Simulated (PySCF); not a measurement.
Gas-phase reaction: GeCl₄ + 2 CCl ⇌ GeCl₂ + 2 CCl₂

Energies from PySCF (xtb for GFN2), thermal terms from the rigid-rotor harmonic-oscillator model, ideal gas at 1 bar. † marks an energy on the PBE0/def2-TZVP geometry and frequencies; other levels use their own. CCSD(T) freezes the core. 6-31G* has spherical d functions here. Open shells (unrestricted): CCl (multiplicity 2, electronic degeneracy 4); the rest are closed-shell singlets. GFN2 has no spin-polarisation term. Spin-orbit splitting is ignored; it lowers the true energy and changes the entropy of CCl. B3LYP is the form with VWN-RPA correlation. Ge: all electrons, no relativistic terms. CCSD(T) isn't extrapolated to the basis-set limit; its ΔH°(298 K) is -29.1 kJ in def2-SVP and -37.0 kJ in def2-TZVPP. The harmonic model lacks anharmonicity and excited electronic states, which grow with temperature; levels with a mode under 35 cm⁻¹ are left out. Warning, large T1 diagnostic: CCl₂ (CCSD(T)/def2-SVP†, CCSD(T)/def2-TZVPP†).

```json
[
 {"level": "B3LYP/def2-TZVP†", "ΔE electronic, kJ": "-89", "ΔH°(298 K), kJ": "-90", "ΔS°(298 K), J/K": "26", "ΔG°(1600 K), kJ": "-117"},
 {"level": "CCSD(T)/def2-SVP†", "ΔE electronic, kJ": "-28", "ΔH°(298 K), kJ": "-29", "ΔS°(298 K), J/K": "26", "ΔG°(1600 K), kJ": "-56"},
 {"level": "CCSD(T)/def2-TZVPP†", "ΔE electronic, kJ": "-36", "ΔH°(298 K), kJ": "-37", "ΔS°(298 K), J/K": "26", "ΔG°(1600 K), kJ": "-64"},
 {"level": "GFN2-xTB", "ΔE electronic, kJ": "-337", "ΔH°(298 K), kJ": "-337", "ΔS°(298 K), J/K": "14", "ΔG°(1600 K), kJ": "-344"},
 {"level": "HF/6-31G*", "ΔE electronic, kJ": "95", "ΔH°(298 K), kJ": "96", "ΔS°(298 K), J/K": "27", "ΔG°(1600 K), kJ": "68"},
 {"level": "PBE0/def2-QZVP†", "ΔE electronic, kJ": "-75", "ΔH°(298 K), kJ": "-76", "ΔS°(298 K), J/K": "26", "ΔG°(1600 K), kJ": "-103"},
 {"level": "PBE0/def2-SVP†", "ΔE electronic, kJ": "-64", "ΔH°(298 K), kJ": "-65", "ΔS°(298 K), J/K": "26", "ΔG°(1600 K), kJ": "-92"},
 {"level": "ωB97X-V/def2-TZVP†", "ΔE electronic, kJ": "-45", "ΔH°(298 K), kJ": "-46", "ΔS°(298 K), J/K": "26", "ΔG°(1600 K), kJ": "-73"}
]
```
ΔH° is lowest at GFN2-xTB and highest at HF/6-31G*. No reference value is set beside these.
